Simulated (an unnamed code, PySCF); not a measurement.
H$_{2}$ClFS$_{2}$Si (SMILES F[Si](S)(S)Cl), singlet, geometry from GFN2-xTB, with bond 7-4 at 2.4 times its length. Base run: PySCF with CASSCF(4,5)/STO-3G.

PySCF was given this input:
```python
from pyscf import gto, scf, mcscf
import numpy

mol = gto.M(
    atom='''
F     0.19926342   -0.73521160   -1.65153215
Si   -0.00808738   -0.12932961   -0.17979150
S    -0.92506199    1.76500518   -0.59239599
S     1.93288925    0.04844367    0.71529475
Cl   -1.13334528   -1.38522737    0.88239552
H    -0.99374705    2.17249407    0.66809774
H     3.18651447    1.82507996   -1.61180856
''',
    basis='sto-3g',
    verbose=4,
)

mf = scf.RHF(mol)
mf.kernel()
mc = mcscf.CASSCF(mf, 5, 4)
mc.fix_spin_(ss=0.0)
mc.kernel()
occ = numpy.linalg.eigvalsh(mc.fcisolver.make_rdm1(mc.ci, mc.ncas, mc.nelecas))[::-1]
ss = mc.fcisolver.spin_square(mc.ci, mc.ncas, mc.nelecas)[0]
print('natural occupations', occ.round(4), ' <S^2>', round(ss, 4))
```

Programs used: unnamed code, PySCF; a row that names a program was run with it.

Each row names what was changed in the base input (with any setting that the change needs).

```
change                                            ΔE vs base (mEh)       natural occupations  <S^2> of the state        outcome
------------------------------------------------  ----------------  ------------------------  ------------------  -------------
base                                                         0.000  1.97 1.13 0.87 0.03 0.00                0.00      converged
code = unnamed                                               -3.656                         -                   -      converged
start = MP2 natural orbitals                                 0.000  1.97 1.13 0.87 0.03 0.00                0.00      converged
active space = 8 electrons, 6 orbitals                           -                         -                   -  not converged
conv_tol = 1e-5                                              0.000  1.97 1.13 0.87 0.03 0.00                0.00      converged
orbitals = fixed (CASCI); correction = SC-NEVPT2           -69.226  2.00 1.14 0.86 0.00 0.00                0.00      converged
state_average = 2 states                                    14.309                         -                   -      converged
active space = 4 electrons, 4 orbitals                           -                         -                   -  not converged
active space = 6 electrons, 4 orbitals                      14.794       2.00 2.00 1.12 0.88                0.00      converged
solver = newton                                              0.000  1.97 1.13 0.87 0.03 0.00                0.00      converged
orbitals = fixed (CASCI)                                    17.286  2.00 1.14 0.86 0.00 0.00                0.00      converged
```

Active orbitals are taken around the Fermi level unless the row says otherwise; CASSCF can end in different local minima, and two programs can end on different orbitals. State-averaged rows give the lowest state.
